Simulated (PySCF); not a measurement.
Gas-phase reaction: GeI4 + Cl2 → GeCl2 + 2 I2

Energies from PySCF, thermal terms from the rigid-rotor harmonic-oscillator model, ideal gas at 1 bar. † marks an energy on the PBE0/def2-TZVP geometry and frequencies; other levels use their own. CCSD(T) freezes the core. All species are closed-shell singlets. I: scalar-relativistic def2 core potential, no spin-orbit coupling. Ge: all electrons, no relativistic terms. CCSD(T) isn't extrapolated to the basis-set limit.

```json
[
 {"level": "CCSD(T)/def2-SVP†", "ΔH°(298 K), kJ": "?"},
 {"level": "HF/def2-TZVP†", "ΔH°(298 K), kJ": "7"},
 {"level": "PBE0/def2-SVP†", "ΔH°(298 K), kJ": "38"},
 {"level": "PBE0/def2-TZVP", "ΔH°(298 K), kJ": "41"},
 {"level": "LDA/def2-TZVP†", "ΔH°(298 K), kJ": "?"},
 {"level": "ωB97M-V/def2-TZVP†", "ΔH°(298 K), kJ": "?"}
]
```

Problem. Fill in the missing entries.

Solution. 
- CCSD(T)/def2-SVP†, ΔH°(298 K), kJ: 47
- LDA/def2-TZVP†, ΔH°(298 K), kJ: 70
- ωB97M-V/def2-TZVP†, ΔH°(298 K), kJ: 37
